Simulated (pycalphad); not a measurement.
## Effect of Cu content in Cr-Cu

All values are pycalphad results on the COST 507 light-alloy database (1999) (1 atm), not direct measurements. The data set is of 1999 and partly superseded. Phase fractions are per mole of atoms.

| alloy | liquidus (°C) | first solid | solidus (°C) | phases at 577 °C |
|---|---|---|---|---|
| Cr-0.1Cu (at.%) | 1905 | bcc | 1071 | bcc 1.00, fcc under 0.01 |
| Cr-0.3Cu (at.%) | 1901 | bcc | 1071 | bcc 1.00, fcc under 0.01 |
| Cr-0.4Cu (at.%) | 1899 | bcc | 1073 | bcc 1.00, fcc under 0.01 |
| Cr-0.6Cu (at.%) | 1896 | bcc | 1074 | bcc 0.99, fcc 0.01 |
| Cr-1.2Cu (at.%) | 1885 | bcc | 1071 | bcc 0.99, fcc 0.01 |
